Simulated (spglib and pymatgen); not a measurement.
**LuMn₆(Sn₂Ge)₂ in P6/mmm**

Space group P6/mmm (No. 191); a = b = 5.336 Å, c = 8.637 Å, α = β = 90.00°, γ = 120.00°

| atom | site | symmetry | x | y | z |
|---|---|---|---|---|---|
| Lu | 1a | 6/mmm | 0.0000 | 0.0000 | 0.0000 |
| Mn | 6i | 2mm | 0.5000 | 0.5000 | 0.2327 |
| Sn | 2d | -6m2 | 0.3333 | 0.6667 | 0.5000 |
| Sn | 2e | 6mm | 0.0000 | 0.0000 | 0.3327 |
| Ge | 2c | -6m2 | 0.3333 | 0.6667 | 0.0000 |

Task: What layers does a cut along (110) meet, and what is the surface unit cell?

Result: Surface mesh 8.637 Å × 9.242 Å, angle 90.0°, area 79.82 Å². The stacking repeats (up to a lateral shift) every 2.668 Å. Layers (atoms within 0.1 Å grouped), per mesh:

| layer | height (Å) | atoms | gap to next (Å) |
|---|---|---|---|
| 1 | 0.00 | Mn4 | 1.33 |
| 2 | 1.33 | Mn2 Ge2 Lu Sn4 | 1.33 |

Structure: Materials Project mp-1210833, relaxed with DFT. (spglib and pymatgen; tolerance 0.01 Å.)
